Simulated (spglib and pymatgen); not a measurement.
Space group Pm-3m (No. 221); a = b = c = 4.6890 Å, α = β = γ = 90.00°

| atom | site | symmetry | x | y | z |
|---|---|---|---|---|---|
| Sc | 3c | 4/mm.m | 0.0000 | 0.5000 | 0.5000 |
| In | 1a | m-3m | 0.0000 | 0.0000 | 0.0000 |
| B | 1b | m-3m | 0.5000 | 0.5000 | 0.5000 |

Problem. What layers does a cut along (211) meet, and what is the surface unit cell?

Solution. Surface mesh 6.631 Å × 8.122 Å, angle 90.0°, area 53.86 Å². The stacking repeats (up to a lateral shift) every 1.914 Å. Layers (atoms within 0.1 Å grouped), per mesh:

```csv
layer,height (Å),atoms,gap to next (Å)
1,0.00,Sc2,0.96
2,0.96,In Sc B,0.96
```

Structure: Materials Project mp-19726, relaxed with DFT. (spglib and pymatgen; tolerance 0.01 Å.)
